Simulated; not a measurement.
Mean-square displacements in composition Si15As, cell Si60As4, first heated far above this temperature, then brought to it [in the run: mean temperature 1884 K (target 1800 K); density 2.56 g/cm³, volume +6 % from the start cell's; mean pressure -0.5 GPa against a target of 0; one k-point, which a denser mesh shifts by 0.0 GPa in pressure and 0.10 eV/Å in forces], at 1884 K. Computed with PBE (plane waves, norm-conserving potentials).

```csv
t (ps),MSD As (Å²),MSD Si (Å²)
0.024,0.035,0.087
0.034,0.070,0.164
0.052,0.157,0.333
0.076,0.313,0.585
0.112,0.601,0.999
0.166,1.13,1.71
0.244,2.01,2.84
0.358,3.44,4.65
0.526,5.69,7.33
0.772,8.73,11.3
1.136,12.9,17.0
1.668,18.0,25.2
2.450,27.1,35.1
3.600,39.8,47.5
```

### Question
Which species diffuse, and with what coefficients (D = slope/6 at long times)?

### Answer
All species diffuse (liquid). D(As) is roughly 19 × 10⁻⁵ cm²/s (± 54 % between four groups of atoms; the run of 6.0 ps is short for it). D(Si) = 20 × 10⁻⁵ cm²/s (± 22 % between four groups of atoms) (1 Å²/ps = 10⁻⁴ cm²/s; fit over 20 to 60 % of the run; no finite-size correction, which would raise a liquid's D by some tens of per cent).
